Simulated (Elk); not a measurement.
Input and output of a self-consistent single point for TiSb2 (I4/mcm, 6 atoms in the cell) (Elk).

Level of theory: PBEsol, all-electron FP-LAPW, Elk's shipped species files, APW+lo basis with extra local orbitals (Elk).

The change in words: lattice scaled by 0.98. Reference geometry:
```
TiSb2
1.0
   -3.35146     3.35146     2.89799
    3.35146    -3.35146     2.89799
    3.35146     3.35146    -2.89799
Ti Sb
2 4
Direct
  0.25000   0.25000   0.00000
  0.75000   0.75000   0.00000
  0.65204   0.84796   0.50000
  0.34796   0.15204   0.50000
  0.84796   0.34796   0.19592
  0.15204   0.65204   0.80408
```

Reference input (self-consistent single point, DFT, PBEsol, all-electron FP-LAPW, Elk's shipped species files, APW+lo basis with extra local orbitals): xctype = 22; rgkmax = 7.5; stype = 3; swidth = 0.00367493 Ha; ngridk = 5 5 5; tforce = true; gmaxvr = 18 1/bohr; lmaxapw = 10; lmaxo = 8; nxlo = 2; lorbcnd = true; lradstp = 2. This run's input differs from it in these lines:

```diff
@@ -43,8 +43,8 @@
 scale
-  10.49824882
+  10.28828388
 
 avec
-   -0.6032750963    0.6032750963    0.5216496108
-    0.6032750963   -0.6032750963    0.5216496108
-    0.6032750963    0.6032750963   -0.5216496108
+   -0.6032751128    0.6032751128    0.5216495725
+    0.6032751128   -0.6032751128    0.5216495725
+    0.6032751128    0.6032751128   -0.5216495725
```

The program printed (abridged):

```
│ Self-consistent loop started │
│ Loop number : 1 │
 total energy                :     -27646.5781197
│ Loop number : 2 │
 total energy                :     -27646.7118651
RMS change in Kohn-Sham potential (target) :   0.1724187493     (  0.1000000000E-05)
Absolute change in total energy (target)   :   0.1337453966     (  0.1000000000E-03)
│ Loop number : 3 │
 total energy                :     -27646.5483949
RMS change in Kohn-Sham potential (target) :   0.1723514060     (  0.1000000000E-05)
Absolute change in total energy (target)   :   0.1300338558     (  0.1000000000E-03)
│ Loop number : 4 │
   [... lines left out ...]
Absolute change in total energy (target)   :   0.6598977452E-03 (  0.1000000000E-03)
│ Loop number : 15 │
 total energy                :     -27629.2457752
RMS change in Kohn-Sham potential (target) :   0.5834313482E-07 (  0.1000000000E-05)
Absolute change in total energy (target)   :   0.1650737177E-03 (  0.1000000000E-03)
│ Loop number : 16 │
 total energy                :     -27629.2457729
RMS change in Kohn-Sham potential (target) :   0.3683048089E-07 (  0.1000000000E-05)
Absolute change in total energy (target)   :   0.4359706509E-04 (  0.1000000000E-03)
Convergence targets achieved

│ Loop number : 17 │

Energies :
 Fermi                       :     0.359722462857
 total energy                :     -27629.2457735

Density of states at Fermi energy :    41.31630917
 (states/Hartree/unit cell)

Estimated indirect band gap :   0.6989807719E-02
 from k-point     15 to k-point     10
Estimated direct band gap   :   0.1300024404E-01
 at k-point     15

Charges :
 core                        :    164.0000000
 valence                     :    84.00000000
 interstitial                :    10.57741427
 muffin-tins (core leakage)
  species :    1 (Ti)
   atom    1                 :    20.43105800     (  0.5858691310E-09)
   atom    2                 :    20.43105800     (  0.5858691310E-09)
  species :    2 (Sb)
   atom    1                 :    49.14011743     (  0.8037568757E-03)
   [... lines left out ...]
   total force               :    -0.00220812   -0.00220812    0.00000000
   total magnitude           :     0.00312276
  atom :    4
   Hellmann-Feynman          :     0.07145379    0.07145379   -0.00000000
   IBS                       :    -0.06924567   -0.06924567    0.00000000
   total force               :     0.00220812    0.00220812   -0.00000000
   total magnitude           :     0.00312276
```

The run converged in 17 iterations. The count includes the last loop, which Elk runs after its targets are met. Against the reference run the free energy drops by 2.6 meV/atom.

The starting cell comes from a database of computed structures (which also holds hypothetical and non-ambient phases and stackings), without a prior relaxation at this level. For this run, on top of that: lattice scaled by 0.98. Spin-orbit coupling is off. Spin polarisation is off. Values depend on the basis (sphere radii, cutoffs, local orbitals), which need not be converged. The log's line on a gap gives a spacing of levels on this mesh, which the program prints for metals too.

Cost on one core of a shared machine: roughly 5 min.
